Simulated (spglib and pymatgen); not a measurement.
**AlCoNi6 in P4/mmm**

Space group P4/mmm (No. 123); a = b = 3.5228 Å, c = 7.0729 Å, α = β = γ = 90.00°

| atom | site | symmetry | x | y | z |
|---|---|---|---|---|---|
| Al | 1a | 4/mmm | 0.0000 | 0.0000 | 0.0000 |
| Co | 1b | 4/mmm | 0.0000 | 0.0000 | 0.5000 |
| Ni | 1c | 4/mmm | 0.5000 | 0.5000 | 0.0000 |
| Ni | 1d | 4/mmm | 0.5000 | 0.5000 | 0.5000 |
| Ni | 4i | 2mm. | 0.0000 | 0.5000 | 0.2562 |

What layers does a cut along (001) meet, and what is the surface unit cell?

Surface mesh 3.523 Å × 3.523 Å, angle 90.0°, area 12.41 Å². The stacking repeats (up to a lateral shift) every 7.073 Å. Layers (atoms within 0.1 Å grouped), per mesh:

| layer | height (Å) | atoms | gap to next (Å) |
|---|---|---|---|
| 1 | 0.00 | Ni2 | 1.72 |
| 2 | 1.72 | Co Ni | 1.72 |
| 3 | 3.45 | Ni2 | 1.81 |
| 4 | 5.26 | Al Ni | 1.81 |

Coordinates from mp-1228972 of the Materials Project (computed, not measured). (spglib and pymatgen; tolerance 0.01 Å.)
